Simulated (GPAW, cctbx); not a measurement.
# CuSn: what bonding does to one electron reflection, worked out

CuSn, P6_3/mmc (no. 194), a = 4.2010 Å, b = 4.2010 Å, c = 5.0934 Å, α = 90.00°, β = 90.00°, γ = 120.00°.

| atom | mult. | x | y | z |
| --- | --- | --- | --- | --- |
| Sn1 | 2 | 1/3 | 2/3 | 1/4 |
| Cu1 | 2 | 0 | 0 | 0 |

The structure was built from the NiAs structure type, with a starting volume within about 10 % of a database entry's, and then relaxed; it need not be the stable form.

A DFT run (GPAW, PBE, 450 eV, 6×6×5 k-points (along the axes of the calculation cell), Fermi–Dirac width 0.1 eV) gives the static X-ray structure factor of 002 as 34.215 e for the conventional cell; superposed free atoms give 33.978 e. **Problem.** Find the Fourier component V of the crystal potential and the two-beam extinction distance at 300 kV in both cases, then the holographic phase shift per nanometre.

### 1. Geometry

The cell volume is Ω = 77.85 Å³ and d(002) = 2.5467 Å, so g = 1/d = 0.3927 Å⁻¹.

### 2. The nuclei

Electrons feel nuclei as well as electrons, so the nuclear charges are summed with the same phases.

Phase sums Σ exp(2πi h·x), turned so that the total is real and positive: Sn +2.000, Cu -2.000. Then F_Z = 50 × (+2.000) + 29 × (-2.000) = 42.00 e. The electron term has the same sign for this reflection.

### 3. Mott–Bethe

Poisson's equation, term by term, gives V = (e/4πε₀)(F_Z − F)/(πΩg²), with e/4πε₀ = 14.3996 V Å.

The prefactor is 14.3996 × 2.5467²/(π × 77.85) = 0.38188 V per electron. Free atoms: (42.00 − 33.978) × 0.38188 = 3.063 V. Crystal: (42.00 − 34.215) × 0.38188 = 2.973 V. F changes by +0.70 % and V by -3.0 %: the same 0.24 e is measured against F_Z − F = 8.0 e in place of F = 34.0 e.

### 4. Extinction distance

In the two-beam case ξ = 1/(λU) with U = 2γm₀eV/h², that is ξ = 150.41 V Å²/(γλV).

At 300 kV, λ = 0.01969 Å and γ = 1.5871. Free atoms: ξ = 1571 Å. Crystal: ξ = 1619 Å. The thickness fringes go as sin²(πt/ξ), so the two patterns slip by a quarter of a period when t|1/ξ₁ − 1/ξ₀| = 1/4, at t ≈ 1330 nm, thicker than usual samples. Thermal motion, absorption and many-beam coupling, left out here, change a real pattern.

### 5. Phase shift

A slab run (normal [001], unrelaxed) gives a mean inner potential of 18.61 V; free atoms give 20.22 V. The phase shift is φ = C_E V₀ t, with C_E = (2π/λE)(E + m₀c²)/(E + 2m₀c²).

C_E = 6.526 × 10⁻³ rad/(V nm). The shift is 0.1214 rad/nm in the crystal and 0.1320 rad/nm for free atoms. A sample 50 nm thick gives φ = 6.07 rad; read with the free-atom value it would seem 46.0 nm thick.

### 6. Answer

V(002) is 2.97 V against 3.06 V, and ξ is 1619 against 1571 Å. The phase shift is 0.121 rad/nm, and free atoms would misjudge a thickness by -8 %. Limits: static atoms, two beams.

Measured cost of this study's runs, whether or not they are used above (CuSn), on shared hosts:

| program | run | level | atoms | k-mesh | cutoff | hardware | wall time |
| --- | --- | --- | --- | --- | --- | --- | --- |
| GPAW | relaxation | PBE | 4 | 6×6×4 | 570 eV | 4 MPI ranks of Arm Neoverse N1 | 2.7 min |
| GPAW | SCF and density | PBE | 4 | 6×6×5 | 450 eV | 4 MPI ranks of Arm Neoverse N1 | 23 s |
| cctbx | structure factors | – | – | – | – | 1 thread of Arm Neoverse N1 | 0.43 s |
| GPAW | slab of the crystal | PBE | – | 4×3×1 | 450 eV | 4 MPI ranks of Arm Neoverse N1 | 4.2 min |

Each time is that of one step. Some steps read the files of earlier runs, which need not all be listed here.
